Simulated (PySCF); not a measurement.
Gas-phase reaction: H₃SiOCH₃ + 5 C₃H₈ ⇌ vinylsilane + CH₃CHO (ethanal) + 6 C₂H₆

Computed with PySCF (xtb for GFN2) and rigid-rotor harmonic-oscillator thermochemistry at 1 bar. † marks an energy on the PBE0/def2-TZVP geometry and frequencies; other levels use their own. MP2 and CCSD(T) freeze the core. 6-31G* has spherical d functions here. All species are closed-shell singlets. B3LYP is the form with VWN-RPA correlation. MP2 isn't extrapolated to the basis-set limit; its ΔH°(298 K) is 203.3 kJ in def2-SVP and 212.5 kJ in def2-TZVPP. CCSD(T) isn't extrapolated to the basis-set limit; its ΔH°(298 K) is 184.4 kJ in def2-SVP and 193.6 kJ in def2-TZVPP. The harmonic model lacks anharmonicity and excited electronic states, which grow with temperature; levels with a mode under 35 cm⁻¹ are left out. Internal rotation in H₃SiOCH₃, C₃H₈, vinylsilane, CH₃CHO (ethanal), C₂H₆ is treated as a harmonic vibration of one conformer, which makes the entropy rough.

```
level               ΔE electronic, kJ  ΔH°(298 K), kJ  ΔS°(298 K), J/K  ΔG°(600 K), kJ
------------------  -----------------  --------------  ---------------  --------------
B3LYP/6-31G*                      190             164              276              -2
B3LYP/def2-TZVP†                  175             148              274             -16
CCSD(T)/def2-SVP†                 211             184              274              20
GFN2-xTB                          390             363              279             196
HF/def2-TZVP†                     180             154              274             -10
M06-2X/def2-TZVP†                 239             212              274              48
MP2/def2-SVP†                     230             203              274              39
MP2/def2-TZVPP†                   239             212              274              48
PBE0/def2-QZVP†                   224             198              274              33
PBE0/def2-SVP†                    232             206              274              41
ωB97M-V/def2-TZVP†                225             198              274              34
```
ΔH° is lowest at B3LYP/def2-TZVP† and highest at GFN2-xTB. No reference value is set beside these.
